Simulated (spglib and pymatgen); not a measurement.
Space group C2/m (No. 12); a = 24.638 Å, b = 4.280 Å, c = 12.638 Å, α = γ = 90.00°, β = 97.68°

```json
[
 {"atom": "La", "site": "4i", "symmetry": "m", "x": "0.0037", "y": "0.5000", "z": "0.1646"},
 {"atom": "La", "site": "4i", "symmetry": "m", "x": "0.0736", "y": "0.0000", "z": "0.4459"},
 {"atom": "La", "site": "4i", "symmetry": "m", "x": "0.1433", "y": "0.5000", "z": "0.0228"},
 {"atom": "La", "site": "4i", "symmetry": "m", "x": "0.3619", "y": "0.0000", "z": "0.2903"},
 {"atom": "Si", "site": "4i", "symmetry": "m", "x": "0.4764", "y": "0.0000", "z": "0.4091"},
 {"atom": "Si", "site": "4i", "symmetry": "m", "x": "0.0428", "y": "0.0000", "z": "0.6829"},
 {"atom": "Si", "site": "4i", "symmetry": "m", "x": "0.0508", "y": "0.0000", "z": "0.0149"},
 {"atom": "Si", "site": "4i", "symmetry": "m", "x": "0.0956", "y": "0.0000", "z": "0.8592"},
 {"atom": "I", "site": "4i", "symmetry": "m", "x": "0.2425", "y": "0.0000", "z": "0.1310"},
 {"atom": "I", "site": "4i", "symmetry": "m", "x": "0.1996", "y": "0.0000", "z": "0.5730"},
 {"atom": "I", "site": "4i", "symmetry": "m", "x": "0.1316", "y": "0.5000", "z": "0.2903"}
]
```

Question: List the spots of the zero-order Laue zone for the beam along [110].

Answer: one of each Friedel pair, out to 0.50 1/Å (kinematic intensities, thin crystal, no double diffraction; above 0.5 % of the strongest):

```csv
hkl,g (1/Å),d (Å),I (%)
002,0.160,6.262,1.9
1 -1 0,0.237,4.216,10
003,0.240,4.175,0.9
1 -1 -1,0.249,4.024,9.2
1 -1 1,0.252,3.968,19
1 -1 -2,0.283,3.535,51
1 -1 2,0.289,3.460,7.7
1 -1 -3,0.333,3.001,5.3
1 -1 3,0.341,2.933,0.7
1 -1 -4,0.393,2.542,0.8
1 -1 -5,0.460,2.176,3.5
1 -1 5,0.469,2.132,6.0
2 -2 0,0.474,2.108,1.0
006,0.479,2.087,2.8
2 -2 -1,0.479,2.086,0.8
2 -2 2,0.504,1.984,0.9
```

Coordinates from mp-582175 of the Materials Project (computed, not measured). (spglib and pymatgen; tolerance 0.01 Å.)
